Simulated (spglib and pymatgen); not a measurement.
## KCeF4: one structure

Space group Pnma (No. 62); a = 6.2885 Å, b = 3.7634 Å, c = 15.5975 Å, α = β = γ = 90.00°

```tsv
atom	site	symmetry	x	y	z
K	4c	.m.	0.2225	0.2500	0.7021
Ce	4c	.m.	0.2514	0.2500	0.4381
F	4c	.m.	0.1366	0.2500	0.0370
F	4c	.m.	0.0076	0.2500	0.5596
F	4c	.m.	0.1008	0.2500	0.8628
F	4c	.m.	0.0882	0.2500	0.3053
```

### Question
Which reflections appear in the electron diffraction pattern down [100]?

### Answer
one of each Friedel pair, out to 0.66 1/Å (kinematic intensities, thin crystal, no double diffraction; above 0.5 % of the strongest):

| hkl | g (1/Å) | d (Å) | I (%) |
|---|---|---|---|
| 002 | 0.128 | 7.799 | 22 |
| 004 | 0.256 | 3.899 | 1.7 |
| 013 | 0.328 | 3.049 | 42 |
| 0 1 -3 | 0.328 | 3.049 | 42 |
| 006 | 0.385 | 2.600 | 8.4 |
| 015 | 0.416 | 2.402 | 32 |
| 0 1 -5 | 0.416 | 2.402 | 32 |
| 008 | 0.513 | 1.950 | 53 |
| 017 | 0.522 | 1.917 | 4.9 |
| 0 1 -7 | 0.522 | 1.917 | 4.9 |
| 020 | 0.531 | 1.882 | 100 |
| 022 | 0.547 | 1.829 | 4.3 |
| 0 2 -2 | 0.547 | 1.829 | 4.3 |
| 0 0 10 | 0.641 | 1.560 | 4.1 |
| 026 | 0.656 | 1.524 | 2.8 |
| 0 2 -6 | 0.656 | 1.524 | 2.8 |

Coordinates from mp-504644 of the Materials Project (computed, not measured). Worked out with spglib and pymatgen to 0.01 Å.
